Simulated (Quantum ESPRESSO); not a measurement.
```
CELL_PARAMETERS angstrom
      0.00000     4.63204     4.63204
      4.63204     0.00000     4.63204
      4.63204     4.63204     0.00000
ATOMIC_POSITIONS crystal
  Cs 0.75000 0.75000 0.75000
  Cs 0.25000 0.25000 0.25000
  Na 0.50000 0.50000 0.50000
  Sb 0.00000 0.00000 0.00000
  F  0.75978 0.24022 0.24022
  F  0.24022 0.75978 0.75978
  F  0.24022 0.75978 0.24022
  F  0.75978 0.24022 0.75978
  F  0.24022 0.24022 0.75978
  F  0.75978 0.75978 0.24022
```
The geometry is a computed Materials Project entry, not a measured one. It is Cs2NaSbF6 in Fm-3m; whether this form has been observed was not checked. Stability against distortions was not tested.

A lattice sum over point charges, one formal value an element (Cs +1, Na +1, Sb +3, F -1), with no Sternheimer factor, costs far less than a self-consistent run. Taken along the main axis of each site's self-consistent tensor, it gives:

| site | V along that axis, point charges (a.u.) |
|---|---|
| F (atoms 5, 6, 7, 8, 9, 10) | 0.070 |

Q: How do the values of a PBE PAW density (pw.x of a modified build of Quantum ESPRESSO, JTH datasets) with the all-electron reconstruction of Petrilli and co-workers compare?

A: 
```json
[
 {"site": "F", "Vzz, PAW (a.u.)": "0.608", "PAW over point charges": "8.6"}
]
```
  Cores are frozen. Against all-electron runs on small test molecules, this scheme's |Vzz| missed by −6 to +4 % (−29 % in KF) on F.
